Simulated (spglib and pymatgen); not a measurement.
```cif
data_Cu8O20Yb8
_chemical_formula_sum 'Yb8 Cu8 O20'
_space_group_name_H-M_alt 'Pna21'
_space_group_IT_number 33
_space_group_name_Hall 'P 2c -2n'
_cell_length_a 10.48215
_cell_length_b 3.49335
_cell_length_c 12.57078
_cell_angle_alpha 90.000
_cell_angle_beta 90.000
_cell_angle_gamma 90.000
loop_
_space_group_symop_operation_xyz
  'x, y, z'
  '-x, -y, z+1/2'
  '-x+1/2, y+1/2, z+1/2'
  'x+1/2, -y+1/2, z'
loop_
_atom_site_label
_atom_site_type_symbol
_atom_site_symmetry_multiplicity
_atom_site_Wyckoff_symbol
_atom_site_fract_x
_atom_site_fract_y
_atom_site_fract_z
_atom_site_occupancy
Yb1 Yb 4 a 0.04650 0.18170 0.16750 1
Yb2 Yb 4 a 0.20390 0.17690 0.49990 1
Cu1 Cu 4 a 0.23820 0.13930 0.78640 1
Cu2 Cu 4 a 0.01170 0.35670 0.88430 1
O1 O 4 a 0.43890 0.17660 0.01680 1
O2 O 4 a 0.08070 0.33310 0.74660 1
O3 O 4 a 0.12410 0.35940 0.33430 1
O4 O 4 a 0.16860 0.15880 0.92460 1
O5 O 4 a 0.18920 0.67910 0.15430 1
```

Question: Which lines does a powder of this crystal give with Cu Kα radiation (λ = 1.54184 Å)?

Answer: Simulated powder pattern, Cu Kα, λ = 1.54184 Å (kinematic, ideal powder, no thermal factors, no anomalous dispersion; the 30 strongest lines at most, above 1 %, up to 2θ = 90°):

```csv
2θ (°),d (Å),I/Imax (%),hkl
18.34,4.837,15,(201)
22.08,4.025,46,(202)
27.25,3.273,42,(203)
28.40,3.143,8.7,(004)
30.49,2.932,15,(112)
30.76,2.907,31,(210)
31.59,2.832,100,(211)
33.24,2.695,69,(204)
33.39,2.683,66,(013)
34.22,2.621,16,(400)
34.50,2.599,16,(113)
34.98,2.565,31,(401)
37.09,2.424,14,(311)
39.18,2.299,13,(312)
39.76,2.267,8.6,(205)
43.18,2.095,15,(006)
44.39,2.041,7.3,(015)
45.62,1.989,38,(412)
47.83,1.902,8.8,(215)
48.56,1.875,16,(413)
50.29,1.814,10,(405)
52.47,1.744,27,(414)
53.16,1.723,9.4,(120)
53.70,1.707,7.1,(121)
57.12,1.612,22,(603)
57.72,1.597,7.8,(017)
59.13,1.563,13,(610)
60.61,1.528,24,(217)
62.72,1.481,8.6,(407)
75.97,1.253,8.6,(616)
```

Coordinates from mp-20205 of the Materials Project (computed, not measured). Worked out with spglib and pymatgen to 0.01 Å.
